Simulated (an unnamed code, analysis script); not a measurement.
# Free-standing triangular Fe monolayer, spacing 3.024 Å: spin spirals and exchange, part 2 of 2

Does a spiral lie below the collinear start of a free-standing triangular Fe monolayer, spacing 3.024 Å, and how stiff are the moments?

unnamed code; LDA, PAW set soft_1 (files made for PBE).

So far. Step 4 (q = (0, 0, 0)): The largest moment is 3.24 μB, against 3.24 μB in the collinear run. Step 5 (q = (0.083, 0.083, 0)): The energy of the cell lies 12.9 meV above that at q = 0, and the largest moment is 3.24 μB against 3.24 μB.

## (6) q = (0.167, 0, 0)

Level of this step: unnamed-code DFT, spin spiral by the generalised Bloch theorem, no spin-orbit coupling; LDA, PAW set soft_1; PAW set soft_1 (unnamed code).

Contents of input.yaml:

```yaml
crystal:
  lattice:
    - [3.024, 0.0, 0.0]
    - [-1.512, 2.618861, 0.0]
    - [0.0, 0.0, 14.0]
  atoms:
    - { symbol: Fe, position: [0.0, 0.0, 0.5], spin: 3.24, spin_axis: [1.0, 0.0, 0.0] }
kpoints:
  mp_grid: { grid: [24, 24, 1] }
hamiltonian:
  xc: lda
  pseudopotentials: { kind: paw, paw: { folder: soft_1 }, xc_functional: pbe }
scf:
  occupations: { method: fermi_dirac, width: 0.05 }
  max_iter: 120
  convergence: { dr2_threshold: 1.0e-08 }
  lower_state_search: "off"
basis:
  ecutwfc: 420.0
magnetization:
  noncollinear: true
  spin_spiral: { q: [0.16666667, 0.0, 0.0] }
checkpoint:
  read: start
```

Command:

```bash
> dft run input.yaml --threads 1 --pin off --max-ram 2048MiB --backend cpu --events-out ev --progress --plain --runs-dir out
```

Numbers of over 12 decimals in the logs are rounded to 6 here.

Output:

```text
[...]
Crystal: 1 atoms, lattice volume = 110.872 Å³
Basis set: ecut = 420 eV, 2147 PW (Γ)
Bands: 24, of which v1, the nominal top of the filled ones, is band 16 counted from 1 (15 counted from 0)
Symmetry: 4 space group operations
k-points: 157 of 576
[...]
SCF iter   8: F=-4416.468837 eV  HF=-4416.468837 eV  |F-HF|=4.61e-9  |Δ(HF+E_count)|=   6.33e-9  Δρ=3.38e-6  dr2=7.66e-9  dr2_m=2.40e-9  ethr=5.35e-11  |M|=3.21e0 ∫|m|=3.37e0 μB  |m|>n=2.7e-2 m-floor=0.0e0 τ_xc=1.0e-17  ⟨swp⟩=3.0  Hψ=9475  notcnv=0
SCF 1 converged in 8 iterations: F = -4416.468837 eV  dr2 = 7.66e-9
[...]
SCF converged after 8 iterations
Magnetization: |M| = 3.2066 μB,  M = (+3.2066, +0.0000, +0.0000) μB
Absolute magnetization: 3.3729 μB (∫|m|, with the PAW one-centre terms)
  site 0: m = (+3.2461, +0.0000, +0.0000) μB, |m| = 3.2461 μB  (R = 1.25 Å)
Free energy (F): -4416.468837 eV
[...]
Internal energy: -4416.442540 eV  (E = F + TS)
E sigma→0 (E₀):  -4416.455688 eV
Entropy (-TS):   -0.026297 eV (-26.297 meV/atom)
Fermi energy:    -1.852659 eV
[...]
```

It took 60 s on 1 thread of Arm Neoverse V2, shared host; peak memory 0.98 GiB.

The energy of the cell lies 15.0 meV above that at q = 0, and the largest moment is 3.25 μB against 3.24 μB.

## (7) q = (0.333, 0, 0)

input.yaml, as its differences from that of step 6:

```diff
@@ -21,3 +21,3 @@
   noncollinear: true
-  spin_spiral: { q: [0.16666667, 0.0, 0.0] }
+  spin_spiral: { q: [0.33333333, 0.0, 0.0] }
 checkpoint:
```

Output:

```text
[...]
Crystal: 1 atoms, lattice volume = 110.872 Å³
Basis set: ecut = 420 eV, 2147 PW (Γ)
Bands: 24, of which v1, the nominal top of the filled ones, is band 16 counted from 1 (15 counted from 0)
Symmetry: 4 space group operations
k-points: 157 of 576
[...]
SCF iter  10: F=-4416.395227 eV  HF=-4416.395227 eV  |F-HF|=1.24e-9  |Δ(HF+E_count)|=   7.32e-9  Δρ=2.29e-6  dr2=3.02e-9  dr2_m=1.44e-9  ethr=6.25e-11  |M|=3.10e0 ∫|m|=3.39e0 μB  |m|>n=2.1e-2 m-floor=0.0e0 τ_xc=1.7e-17  ⟨swp⟩=3.1  Hψ=9543  notcnv=0
SCF 1 converged in 10 iterations: F = -4416.395227 eV  dr2 = 3.02e-9
[...]
SCF converged after 10 iterations
Magnetization: |M| = 3.0977 μB,  M = (+3.0977, +0.0000, +0.0000) μB
Absolute magnetization: 3.3860 μB (∫|m|, with the PAW one-centre terms)
  site 0: m = (+3.2394, +0.0000, +0.0000) μB, |m| = 3.2394 μB  (R = 1.25 Å)
Free energy (F): -4416.395227 eV
[...]
Internal energy: -4416.364561 eV  (E = F + TS)
E sigma→0 (E₀):  -4416.379894 eV
Entropy (-TS):   -0.030666 eV (-30.666 meV/atom)
Fermi energy:    -1.790968 eV
[...]
```

Elapsed: 72 s, on 1 thread; peak memory 1 GiB.

The energy of the cell lies 88.6 meV above that at q = 0, and the largest moment is 3.24 μB against 3.24 μB.

## (8) q = (0.5, 0, 0)

input.yaml, as its differences from that of step 7:

```diff
@@ -21,3 +21,3 @@
   noncollinear: true
-  spin_spiral: { q: [0.33333333, 0.0, 0.0] }
+  spin_spiral: { q: [0.5, 0.0, 0.0] }
 checkpoint:
```

Output:

```text
[...]
Crystal: 1 atoms, lattice volume = 110.872 Å³
Basis set: ecut = 420 eV, 2147 PW (Γ)
Bands: 24, of which v1, the nominal top of the filled ones, is band 16 counted from 1 (15 counted from 0)
Symmetry: 4 space group operations
k-points: 157 of 576
[...]
SCF iter  11: F=-4416.334387 eV  HF=-4416.334387 eV  |F-HF|=5.46e-12  |Δ(HF+E_count)|=   1.88e-9  Δρ=8.37e-7  dr2=2.27e-10  dr2_m=1.95e-10  ethr=6.25e-11  |M|=3.05e0 ∫|m|=3.38e0 μB  |m|>n=2.3e-2 m-floor=0.0e0 τ_xc=2.1e-17  ⟨swp⟩=3.0  Hψ=9487  notcnv=0
SCF 1 converged in 11 iterations: F = -4416.334387 eV  dr2 = 2.27e-10
[...]
SCF converged after 11 iterations
Magnetization: |M| = 3.0497 μB,  M = (+3.0497, -0.0000, +0.0000) μB
Absolute magnetization: 3.3776 μB (∫|m|, with the PAW one-centre terms)
  site 0: m = (+3.2490, -0.0000, +0.0000) μB, |m| = 3.2490 μB  (R = 1.25 Å)
Free energy (F): -4416.334387 eV
[...]
Internal energy: -4416.296727 eV  (E = F + TS)
E sigma→0 (E₀):  -4416.315557 eV
Entropy (-TS):   -0.037659 eV (-37.659 meV/atom)
Fermi energy:    -1.786374 eV
[...]
```

Run time: 84 s. Hardware: 1 thread; peak memory 1 GiB.

The energy of the cell lies 149 meV above that at q = 0, and the largest moment is 3.25 μB against 3.24 μB.

The other 3 runs of this kind were made alike; their results stand in the table below.

## (9) The spirals together

```tsv
q (reciprocal lattice)	path length (1/Å)	E(q) − E(0) (meV a magnetic atom)	|m| Fe no. 1 (μB)
(0, 0, 0)	0.000	0.00	3.24
(0.167, 0, 0)	0.400	14.96	3.25
(0.333, 0, 0)	0.800	88.57	3.24
(0.5, 0, 0)	1.200	149.41	3.25
(0.417, 0.167, 0)	1.546	165.57	3.27
(0.333, 0.333, 0)	1.892	185.63	3.27
(0.25, 0.25, 0)	2.238	146.28	3.26
(0.083, 0.083, 0)	2.931	12.90	3.24
(0, 0, 0)	3.277	0.00	3.24
```

With one magnetic atom a cell, ħω(q) = 4 [E(q) − E(0)] / (M sin²θ) gives frozen-magnon energies, M being the cell's moment at q = 0.

4 [E(q) - E(0)] / (M sin^2 theta), M the cell's moment at q = 0. Magnon branches along the path, in meV:

```tsv
point	branch 1
Γ	0.0
M	182.9
K	227.3
Γ	0.0
```

## (10) Exchange couplings from E(q)

For rigid moments E(q) is a sum of cosines over neighbour shells, so a fit gives the couplings, and from them an ordering temperature.

E = −Σ J e·e over ordered pairs (each pair twice, J > 0 for parallel moments) is fitted to 7 points (copies by symmetry counted).

The fitted shells:

```tsv
pair	distance (Å)	neighbours a magnetic atom	J (meV)
Fe-Fe	3.024	6	22.14
Fe-Fe	5.238	6	-3.97
Fe-Fe	6.048	6	-2.076
Fe-Fe	8.001	12	0.2756
```

Numbers from this step:

```yaml
r_m_s_miss_of_the_fit: 0.8332 meV
ordering_temperature_mean_field: 772.8 K
wavevector_of_the_mean_field_order: 0, 0, 0 reciprocal lattice
```

## (11) Outcome

```
highest frozen magnon on the path : 227 meV
lowest point of the path          : q = 0
highest point                     : 186 meV a magnetic atom
J of the nearest shell            : 22.1 meV
mean-field temperature            : 773 K
```

No spiral that was run lies below the ferromagnetic state at q = 0, and winding the moments costs up to 186 meV a magnetic atom. The moments change by at most 1 % from their size at q = 0, so they are nearly rigid. The fit misses by 0.45 % of the energy range, so the shells describe the path well, though few points can't fix distant couplings. In a sheet or chain isotropic couplings alone give no order above 0 K (Mermin and Wagner), so the mean-field number is only an energy scale. The temperatures are those of classical unit spins, and mean field runs high. The 8 spiral runs took 11 min of wall time, added up. Energies are free energies at a smearing of 0.05 eV, and with partly filled levels differences shift, at times strongly, as the smearing goes to zero. The cell was taken as built, with atoms unrelaxed. In doubt: the program's search for lower states was switched off, so a lower magnetic state than those reached may exist.

[Logs and program files are shortened in this print: banners, set-up blocks, solver, clock and traceback lines can be left out without a mark of their own.]

[Logs are printed without paths, hosts, clocks, repeated set-up lines and the standing remarks that a program may print on its own settings, such as how far it seeks lower states.]

[Hosts, paths, dates, database ids (printed as entryN), source tags and the programs' standing remarks are cut or masked in the printed files.]
